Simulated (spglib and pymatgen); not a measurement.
**Lu$_{4}$Ge$_{6}$Os$_{7}$: one structure**

```yaml
crystal:
  lattice:
    - [-4.12444, 4.12444, 4.12444]
    - [4.12444, -4.12444, 4.12444]
    - [4.12444, 4.12444, -4.12444]
  atoms:
    - { symbol: Lu, position: [0.00000, 0.00000, 0.50000] }
    - { symbol: Lu, position: [0.00000, 0.50000, 0.00000] }
    - { symbol: Lu, position: [0.50000, 0.50000, 0.50000] }
    - { symbol: Lu, position: [0.50000, 0.00000, 0.00000] }
    - { symbol: Ge, position: [0.69039, 0.69039, 0.00000] }
    - { symbol: Ge, position: [0.30961, 0.30961, 0.00000] }
    - { symbol: Ge, position: [0.00000, 0.69039, 0.69039] }
    - { symbol: Ge, position: [0.00000, 0.30961, 0.30961] }
    - { symbol: Ge, position: [0.69039, 0.00000, 0.69039] }
    - { symbol: Ge, position: [0.30961, 0.00000, 0.30961] }
    - { symbol: Os, position: [0.75000, 0.25000, 0.50000] }
    - { symbol: Os, position: [0.25000, 0.75000, 0.50000] }
    - { symbol: Os, position: [0.50000, 0.75000, 0.25000] }
    - { symbol: Os, position: [0.50000, 0.25000, 0.75000] }
    - { symbol: Os, position: [0.25000, 0.50000, 0.75000] }
    - { symbol: Os, position: [0.75000, 0.50000, 0.25000] }
    - { symbol: Os, position: [0.00000, 0.00000, 0.00000] }
```

Q: Give the reciprocal lattice vectors (with 2π) and the volume of the Brillouin zone.

A: rows in 1/Å:
```
0.0000  0.7617  0.7617
0.7617  0.0000  0.7617
0.7617  0.7617  0.0000
```

Zone volume 0.8839 Å⁻³.

Q: How many irreducible k-points remain of a Γ-centred 4×4×4 mesh, with time reversal?

A: 8 of 64.

Q: Which high-symmetry points and path would a band plot use?

A: This is not unique; one that fits is the path of Hinuma et al. (seekpath, lattice type cI1): Γ–H, H–N, N–Γ, Γ–P, P–H, P–N.

```
point      k1       k2      k3
-----  ------  -------  ------
Γ      0.0000   0.0000  0.0000
H      0.5000  -0.5000  0.5000
N      0.0000   0.0000  0.5000
P      0.2500   0.2500  0.2500
```

Structure: Materials Project mp-1188811, relaxed with DFT. By spglib and pymatgen, symprec 0.01 Å.
